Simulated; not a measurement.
# Stack of 1T-CoBrI under 2H-YCl2, upper layer turned by 180° in a perpendicular field, part 3 of 4

Wanted: the out-of-plane response of the stack of 1T-CoBrI under 2H-YCl2, upper layer turned by 180°. A positive field points along +c.

Plane-wave DFT, PBE-D3(BJ), built-in PAW.

So far. Step 7 (Single point, field 0.2 V/Å): The dipole is 0.172 e·Å, 0.146 e·Å from its value without field.

**8. Single point, field 0.3 V/Å**

Input file input.yaml:

```yaml
crystal:
  lattice:
    - [3.7138407345, 0.0, 0.0]
    - [-1.8569203672, 3.2162804217, 0.0]
    - [0.0, 0.0, 27.3180124672]
  atoms:
    - { symbol: I, position: [0.6666666667, 0.3333333333, 0.3294529575], spin: -0.01 }
    - { symbol: Co, position: [0.0, 0.0, 0.3832685646], spin: 0.98 }
    - { symbol: Br, position: [0.3333333333, 0.6666666667, 0.4326041893], spin: 0.03 }
    - { symbol: Cl, position: [0.0, 0.0, 0.546106778], spin: 0.03 }
    - { symbol: "Y", position: [0.3333333333, 0.6666666667, 0.6076885048], spin: 0.32 }
    - { symbol: Cl, position: [0.0, 0.0, 0.6705470425], spin: 0.03 }
magnetization:
  spin_polarized: true
kpoints:
  mp_grid: { grid: [18, 18, 1] }
  band_path:
    path: [[0, 0, 0], [0.5, 0, 0], [0.33333333, 0.33333333, 0], [0, 0, 0]]
    npoints: 16
hamiltonian:
  xc: pbe
  dispersion: d3bj
scf:
  occupations: { method: fermi_dirac, width: 0.02585 }
  convergence: { dr2_threshold: 1.0e-10 }
efield:
  axis: 3
  dipole_correction: true
  ramp_position: 0.9505
  ramp_width: 0.0854
  amplitude: 0.3
output:
  dos: { projected: true, e_range: [-6, 5] }
  bader: true
  write_potential: true
  write_density: true
  volumetric_format: npy
  elf: true
```

Run with:

```
> dft run input.yaml --threads 4 --pin off --max-ram 12288MiB --backend cpu --events-out ev --progress --plain --runs-dir out
```

Numbers of over 12 decimals in the logs are rounded to 6 here.

The program printed:

```text
[...]
Crystal: 6 atoms, lattice volume = 326.307 Å³
Basis set: ecut = 420 eV, 6355 PW (Γ)
Bands: 41, of which v1, the nominal top of the filled ones, is band 33 counted from 1 (32 counted from 0)
Symmetry: 6 space group operations
k-points: 37 of 324 (time reversal used)
[...]
Starting moments: Σ|m| = 1.4 μB on 6 of 6 sites
[...]
--- Bader charges: 6 sites ---
  site symbol  charge [e]  shift [e]    m [muB]
     0      I     -0.2047     0.0050     0.0223
     1     Co      0.5683     0.0091     0.9944
     2     Br     -0.4182     0.0042     0.0516
     3     Cl     -0.7614     0.0000     0.1288
     4      Y      1.5736     0.0000     0.6818
     5     Cl     -0.7576     0.0000     0.1212
  estimated error of the sums over rays = 3.8e-4 e
[key lines of the parts left out:]
SCF converged after 16 iterations
Magnetization: 2.0000 μB (34.0000 up, 32.0000 down)
Free energy (F): -21437.755111 eV
Fermi energy:    1.367562 eV
Dipole field:    D = 0.136080 V/Å  (p = 0.245391 e·Å, saw-weighted, corrected)
```

Run time: 2.1 min. Hardware: 4 threads of Intel Xeon Platinum 8488C (Sapphire Rapids), shared host; peak memory 2.2 GiB.

The dipole is 0.245 e·Å, 0.219 e·Å from its value without field.

**9. Response, atoms held**

This step: plane-wave DFT, PBE-D3(BJ), built-in PAW; response to a field along the normal, atoms held.

The dipoles give the slope, and the difference of two potentials shows where the field is screened.

This step gave:

```yaml
equivalent_conductor_thickness_p_eps_0ae: 11.06 Å
distance_between_the_outer_atoms: 9.318 Å
```

Table of dipole of the cell by applied field:

```tsv
applied field (V/Å)	dipole of the cell (e·Å)
-0.050	-0.0105
0.000	0.0260
0.050	0.0626
0.100	0.0991
0.200	0.172
0.300	0.245
```

The total moment stays at 2.00 μB for applied field from -0.05 to 0.3 V/Å.

Local field over the applied field, running mean. From the potentials at -0.05 and 0.05 V/Å; running mean over 2.5 Å. Table of local field over applied field by z:

```tsv
z (Å)	local field over applied field
4.5	0.997
5.0	0.992
5.5	0.978
6.0	0.944
6.5	0.869
7.0	0.738
7.5	0.572
8.0	0.395
8.5	0.232
9.0	0.114
9.5	0.0567
10.0	0.0329
10.5	0.0251
11.0	0.0249
11.5	0.0209
12.0	0.0138
12.5	0.0122
13.0	0.0134
13.5	0.0128
14.0	0.00988
14.5	0.00624
15.0	0.00400
15.5	0.0160
16.0	0.0528
16.5	0.0890
17.0	0.120
17.5	0.163
18.0	0.234
18.5	0.339
19.0	0.482
19.5	0.645
20.0	0.799
20.5	0.913
21.0	0.969
21.5	0.990
22.0	0.997
22.5	0.999
23.0	1.000
```

Electrons, planar mean, per unit field. The induced electron density by z:

z (Å), induced electron density (e/Å³ per V/Å) and a bar from the least value:
```
      4.5    0.00001 ###############
      5.0    0.00004 ################
      5.5    0.00010 ################
      6.0    0.00027 #################
      6.5    0.00069 ###################
      7.0    0.00160 #######################
      7.5    0.00300 #############################
      8.0    0.00315 ##############################
      8.5    0.00112 #####################
      9.0    0.00086 ###################
      9.5    0.00019 ################
     10.0   -0.00064 ############
     10.5    0.00018 ################
     11.0    0.00032 #################
     11.5    0.00005 ################
     12.0   -0.00005 ###############
     12.5    0.00000 ###############
     13.0   -0.00005 ###############
     13.5   -0.00001 ###############
     14.0    0.00006 ################
     14.5    0.00012 ################
     15.0    0.00007 ################
     15.5   -0.00003 ###############
     16.0   -0.00018 ###############
     16.5   -0.00165 ########
     17.0   -0.00059 #############
     17.5    0.00082 ###################
     18.0   -0.00024 ##############
     18.5   -0.00135 #########
     19.0   -0.00331 
     19.5   -0.00279 ##
     20.0   -0.00121 ##########
     20.5   -0.00041 #############
     21.0   -0.00013 ###############
     21.5   -0.00004 ###############
     22.0   -0.00001 ###############
     22.5    0.00000 ###############
     23.0    0.00000 ###############
```

By hand: between -0.05 and 0.05 V/Å the dipole changes by 0.07303 e·Å, a slope of 0.7303 e·Å²/V. A perfect conductor of thickness t has p = ε₀AEt, so t = 180.95 × 0.7303 / 11.945 = 11.06 Å (e/ε₀ = 180.95 V·Å, A in Å²).

The induced dipole is that of a conductor 11.06 Å thick.

**10. Relaxing in the field, field 0.1 V/Å**

This step: plane-wave DFT, PBE-D3(BJ), built-in PAW.

Now the atoms may follow the field. A weak field makes forces of meV/Å to tens of meV/Å, so the force tolerance is set well below the usual one.

input.yaml, the sections that differ from step 8:

```yaml
kpoints:
  mp_grid: { grid: [12, 12, 1] }
efield:
  axis: 3
  dipole_correction: true
  ramp_position: 0.9531
  ramp_width: 0.0802
  amplitude: 0.1
relax:
  f_tol: 0.001
  max_steps: 60
output:
  write_potential: true
  write_density: true
  volumetric_format: npy
# crystal, magnetization, hamiltonian, scf: as in step 8
```

The program printed:

```text
[...]
Crystal: 6 atoms, lattice volume = 326.307 Å³
Basis set: ecut = 420 eV, 6355 PW (Γ), exchange–correlation on 50×50×384 points (8 copies of the dense FFT grid, shifted against one another)
Bands: 41, of which v1, the nominal top of the filled ones, is band 33 counted from 1 (32 counted from 0)
Symmetry: 6 space group operations
k-points: 19 of 144 (time reversal used)
[...]
Starting moments: Σ|m| = 1.4 μB on 6 of 6 sites
[...]
SCF iter   1: F=—  HF=-21434.196333 eV  |F-HF|=—  |Δ(HF+E_count)|=         —  Δρ=1.79e-2 (↑1.56e-2 ↓1.79e-2)  dr2=3.80e0  dr2_m=8.25e-2  M=1.371 μB ∫|m|=1.404 μB  β_m=1.00  ethr=3.10e-3  p=0.076 e·Å  D=4.20e-2 V/Å  ΔV_dip=-1.15 eV  dr2_dipole=7.27e-2  V_vac-E_F(+/−)=5.60/4.31 eV  ⟨swp⟩=12.5  Hψ=8548  notcnv=0
[...]
SCF iter  32: F=-21437.720726 eV  HF=-21437.720726 eV  |F-HF|=2.78e-9  |Δ(HF+E_count)|=   2.49e-9  Δρ=7.47e-8 (↑7.47e-8 ↓4.85e-8)  dr2=7.27e-11  dr2_m=9.38e-13  M=2.000 μB ∫|m|=2.120 μB  ethr=1.00e-12  p=0.099 e·Å  D=5.47e-2 V/Å  ΔV_dip=-1.49 eV  dr2_dipole=3.05e-14  V_vac-E_F(+/−)=4.74/3.80 eV  ⟨swp⟩=5.7  Hψ=7341  notcnv=0
SCF 1 converged in 32 iterations: F = -21437.720726 eV  dr2 = 7.27e-11
[...]
relax step   1: F+E_penalty+E_count = -21437.72072613 eV  Δ(F+E_penalty+E_count) = +0.000e0 eV  max|allowed force component| = 2.970e-2 eV/Å  Δτ_max = 0.0000 Å  (32 SCF iters, accepted)
[...]
SCF iter  12: F=-21437.720723 eV  HF=-21437.720723 eV  |F-HF|=1.13e-10  |Δ(HF+E_count)|=  4.07e-10  Δρ=1.15e-8 (↑1.08e-8 ↓1.15e-8)  dr2=8.14e-13  dr2_m=2.45e-14  M=2.000 μB ∫|m|=2.120 μB  ethr=1.00e-12  p=0.101 e·Å  D=5.58e-2 V/Å  ΔV_dip=-1.52 eV  dr2_dipole=2.38e-15  V_vac-E_F(+/−)=4.71/3.80 eV  ⟨swp⟩=4.6  Hψ=6695  notcnv=0
SCF 2 converged in 12 iterations: F = -21437.720723 eV  dr2 = 8.14e-13
relax step   2: F+E_penalty+E_count = -21437.72072258 eV  Δ(F+E_penalty+E_count) = +3.550e-6 eV  max|allowed force component| = 2.984e-2 eV/Å  Δτ_max = 0.0050 Å  (12 SCF iters, rejected (line search))
SCF iter   1: F=—  HF=-21437.720604 eV  |F-HF|=—  |Δ(HF+E_count)|=         —  Δρ=8.94e-5 (↑5.55e-5 ↓8.94e-5)  dr2=8.98e-5  dr2_m=5.14e-6  M=2.000 μB ∫|m|=2.120 μB  β_m=1.00  ethr=1.71e-6  p=0.101 e·Å  D=5.58e-2 V/Å  ΔV_dip=-1.52 eV  dr2_dipole=3.73e-5  V_vac-E_F(+/−)=4.71/3.80 eV  ⟨swp⟩=2.5  Hψ=3136  notcnv=0  defer=45
[...]
SCF iter  10: F=-21437.720790 eV  HF=-21437.720790 eV  |F-HF|=1.47e-9  |Δ(HF+E_count)|=   1.28e-9  Δρ=7.04e-8 (↑5.33e-8 ↓7.04e-8)  dr2=4.25e-11  dr2_m=3.61e-12  M=2.000 μB ∫|m|=2.120 μB  ethr=1.00e-12  p=0.099 e·Å  D=5.52e-2 V/Å  ΔV_dip=-1.51 eV  dr2_dipole=5.01e-13  V_vac-E_F(+/−)=4.73/3.80 eV  ⟨swp⟩=6.0  Hψ=7763  notcnv=0
SCF 3 converged in 10 iterations: F = -21437.720790 eV  dr2 = 4.25e-11
relax step   3: F+E_penalty+E_count = -21437.72078954 eV  Δ(F+E_penalty+E_count) = -6.341e-5 eV  max|allowed force component| = 4.488e-3 eV/Å  Δτ_max = 0.0024 Å  (10 SCF iters, accepted)
SCF iter   1: F=—  HF=-21437.720605 eV  |F-HF|=—  |Δ(HF+E_count)|=         —  Δρ=4.93e-5 (↑2.05e-5 ↓4.93e-5)  dr2=3.74e-6  dr2_m=1.21e-6  M=2.000 μB ∫|m|=2.120 μB  β_m=1.00  ethr=1.35e-7  p=0.099 e·Å  D=5.52e-2 V/Å  ΔV_dip=-1.51 eV  dr2_dipole=3.92e-7  V_vac-E_F(+/−)=4.73/3.80 eV  ⟨swp⟩=2.3  Hψ=2922  notcnv=0  defer=46
[...]
SCF iter   8: F=-21437.720791 eV  HF=-21437.720791 eV  |F-HF|=1.39e-9  |Δ(HF+E_count)|=   1.89e-9  Δρ=5.56e-8 (↑3.93e-8 ↓5.56e-8)  dr2=3.49e-11  dr2_m=6.68e-13  M=2.000 μB ∫|m|=2.120 μB  ethr=1.00e-12  p=0.100 e·Å  D=5.52e-2 V/Å  ΔV_dip=-1.51 eV  dr2_dipole=4.06e-13  V_vac-E_F(+/−)=4.72/3.80 eV  ⟨swp⟩=5.9  Hψ=7611  notcnv=0
SCF 4 converged in 8 iterations: F = -21437.720791 eV  dr2 = 3.49e-11
relax step   4: F+E_penalty+E_count = -21437.72079125 eV  Δ(F+E_penalty+E_count) = -1.708e-6 eV  max|allowed force component| = 4.291e-4 eV/Å  Δτ_max = 0.0011 Å  (8 SCF iters, accepted)
[...]
the band table was solved once a step of the walk had ended and its energy, with any forces and stress, was formed, with the checks that follow a solve (8572 applications of the Hamiltonian). They found nothing against the state; the energy, forces and stress were not computed again (output.eigenvalues in the input reference)
[...]
SCF converged after 8 iterations
Stability not checked: this state was not tested for a lower state beside it, because the mixer in use, unlike msr1, does not test its closes by its own steps (another_mixer; see scf.mixing.algorithm and scf.lower_state_search)
Magnetization: 2.0000 μB (34.0000 up, 32.0000 down)
Absolute magnetization: 2.1194 μB (∫|ρ↑−ρ↓|, with the PAW one-centre terms)
[...]
Per-site moments (μB) at R_I (Å): [(-0.00885683, 1.072353), (0.987137, 1.044644), (0.029540, 1.044644), (0.026563, 1.124246), (0.318441, 1.124246), (0.024849, 1.132028)]
Free energy (F): -21437.720791 eV
[...]
Internal energy: -21437.711869 eV  (E = F + TS)
E sigma→0 (E₀):  -21437.716330 eV
Entropy (-TS):   -0.008922 eV (-1.487 meV/atom)
Fermi energy:    1.415645 eV
Dipole field:    D = 0.055229 V/Å  (p = 0.099593 e·Å, saw-weighted, corrected)
Work function:   not extracted (applied field tilts the vacuum); planar V_es + V_field profile in the machine report
[...]
--- Forces (eV/Å), atoms counted from 1 ---
  atom   1  I      0.00000000     0.00000000    -0.00011218
  atom   2  Co     0.00000000    -0.00000000     0.00011563
  atom   3  Br     0.00000000     0.00000000    -0.00013081
  atom   4  Cl    -0.00000000     0.00000000     0.00042953
  atom   5  Y      0.00000000     0.00000000    -0.00032240
  atom   6  Cl     0.00000000    -0.00000000     0.00002277
  max |Σ_I F_I| component: 2.54e-6 eV/Å
--- Band table (eV; the first three rows and the last of 38) ---
  k-point 0 ↑: bands = [... 29 lower, 0.0206, 0.0206, 0.3891, 1.6162, 1.9870, 1.9870, 2.9595, 3.0065, ... 4 higher]
  k-point 1 ↑: bands = [... 29 lower, 0.0910, 0.2547, 0.5185, 1.5143, 1.6977, 1.9122, 3.0306, 3.0805, ... 4 higher]
  k-point 2 ↑: bands = [... 29 lower, 0.0690, 0.4610, 0.6338, 1.1665, 1.2915, 1.7583, 3.1963, 3.3111, ... 4 higher]
  k-point 18 ↓: bands = [... 29 lower, 0.7465, 1.0068, 1.0884, 2.2711, 2.6073, 2.6477, 4.2172, 4.8813, ... 4 higher]
--- Relaxed structure (4 steps of the walk, 3 accepted, 0 SCFs on fresh bases) ---
  F+E_penalty+E_count = -21437.72079125 eV   max|allowed force component| = 4.291e-4 eV/Å
  atoms:
    - { symbol: I, position: [0.666667, 0.333333, 0.329484] }
[...]
- { symbol: Br, position: [0.333333, 0.666667, 0.432619] }
[...]
- { symbol: Y, position: [0.333333, 0.666667, 0.607720] }
[...]
```

The job ended after 52 s (4 threads; peak memory 1.2 GiB; 3.3 min of CPU time).

No atom moved by 0.005 Å in the relaxation.

Numbers from this step:

| Quantity | Value |
| --- | --- |
| energy at zero smearing | -21437.7163 eV |
| site moments | -0.008857, 0.9871, 0.02954, 0.02656, 0.3184, 0.02485 μB |
| dipole along the normal | 0.09959 e·Å |

The relaxation took 4 steps and lowered the energy by 6.5e-5 eV; the largest force on the free atoms ends at 4.3e-4 eV/Å.

The dipole is 0.0996 e·Å, 0.0735 e·Å from its value without field.

**11. Field on, atoms free, field -0.1 V/Å**

The opposite sign, again from the field-free geometry; the difference of the two cancels what relaxes without a field.

input.yaml: that of step 10 with these lines changed.

```diff
@@ -27,3 +27,3 @@
   ramp_width: 0.0802
-  amplitude: 0.1
+  amplitude: -0.1
 relax:
```

The program printed:

```text
[...]
Crystal: 6 atoms, lattice volume = 326.307 Å³
Basis set: ecut = 420 eV, 6355 PW (Γ), exchange–correlation on 50×50×384 points (8 copies of the dense FFT grid, shifted against one another)
Bands: 41, of which v1, the nominal top of the filled ones, is band 33 counted from 1 (32 counted from 0)
Symmetry: 6 space group operations
[...]
--- Relaxed structure (5 steps of the walk, 5 accepted, 0 SCFs on fresh bases) ---
  F+E_penalty+E_count = -21437.71552882 eV   max|allowed force component| = 7.676e-4 eV/Å
  atoms:
    - { symbol: I, position: [0.666667, 0.333333, 0.329500] }
[...]
- { symbol: Br, position: [0.333333, 0.666667, 0.432585] }
[...]
- { symbol: Y, position: [0.333333, 0.666667, 0.607646] }
[...]
[key lines of the parts left out:]
SCF converged after 7 iterations
Magnetization: 2.0000 μB (34.0000 up, 32.0000 down)
Free energy (F): -21437.715529 eV
Fermi energy:    1.450525 eV
Dipole field:    D = -0.026177 V/Å  (p = -0.047204 e·Å, saw-weighted, corrected)
```

Run time: 58 s. Hardware: 4 threads; peak memory 1 GiB; 3.7 min of CPU time.

No atom moved by 0.005 Å in the relaxation.

This step gave:

```yaml
energy_at_zero_smearing: -21437.7111 eV
site_moments: -0.009174, 0.9771, 0.02911, 0.02780, 0.3217, 0.02547 μB
dipole_along_the_normal: -0.04720 e·Å
```

The relaxation took 5 steps and lowered the energy by 4.5e-5 eV; the largest force on the free atoms ends at 7.7e-4 eV/Å.

The dipole is -0.0472 e·Å, -0.0733 e·Å from its value without field.

**12. Response, atoms relaxed**

This step: plane-wave DFT, PBE-D3(BJ), built-in PAW; response to a field along the normal, atoms relaxed.

The same analysis on the two relaxed runs holds the ionic part too; their mesh is coarser, so small differences from the held value can come from that.

This step gave:

```
equivalent conductor thickness p/(ε₀AE) : 11.12 Å
distance between the outer atoms        : 9.319 Å
```

The dipole of the cell by applied field:

```tsv
applied field (V/Å)	dipole of the cell (e·Å)
-0.1000	-0.0472
0.1000	0.0996
```

The total moment stays at 2.00 μB for applied field from -0.1 to 0.1 V/Å.

Local field over the applied field, running mean. From the potentials at -0.1 and 0.1 V/Å; running mean over 2.5 Å. Local field over applied field against z:

```tsv
z (Å)	local field over applied field
5	0.992
6	0.943
7	0.732
8	0.402
9	0.145
10	0.0347
11	-0.0474
12	0.0395
13	0.0786
14	0.0365
15	0.0467
16	-0.0815
17	0.0102
18	0.275
19	0.630
20	0.672
21	0.958
22	0.997
23	1.000
```

Electrons, planar mean, per unit field. Induced electron density against z:

z (Å), induced electron density (e/Å³ per V/Å) and a bar from the least value:
```
      4.5     0.0000 ###############
      5.0     0.0000 ###############
      5.5     0.0001 ###############
      6.0     0.0003 ###############
      6.5     0.0007 ################
      7.0     0.0016 ################
      7.5     0.0032 ##################
      8.0     0.0039 ##################
      8.5     0.0050 ###################
      9.0     0.0006 ################
      9.5    -0.0052 ###########
     10.0    -0.0164 #
     10.5     0.0060 ####################
     11.0     0.0098 ########################
     11.5     0.0008 ################
     12.0     0.0002 ###############
     12.5     0.0018 #################
     13.0     0.0006 ################
     13.5    -0.0004 ###############
     14.0    -0.0025 #############
     14.5    -0.0029 #############
     15.0    -0.0006 ###############
     15.5     0.0023 #################
     16.0    -0.0065 #########
     16.5    -0.0026 #############
     17.0     0.0102 ########################
     17.5     0.0172 ##############################
     18.0     0.0059 ####################
     18.5    -0.0026 #############
     19.0    -0.0173 
     19.5    -0.0068 #########
     20.0    -0.0019 #############
     20.5    -0.0005 ###############
     21.0    -0.0002 ###############
     21.5     0.0000 ###############
     22.0     0.0000 ###############
     22.5     0.0000 ###############
     23.0     0.0000 ###############
```

The induced dipole is that of a conductor 11.12 Å thick.

[end of part 3 of 4]

[Logs are printed without paths, hosts, clocks, repeated set-up lines and the standing remarks that a program may print on its own settings, such as how far it seeks lower states.]

[Hosts, paths, dates, database ids (printed as entryN), source tags and the programs' standing remarks are cut or masked in the printed files.]

[Maps of the electrostatic potential energy from the program leave out the sawtooth potential of an applied field or a dipole correction, so their vacuum need not be flat; planar profiles and work functions include it.]
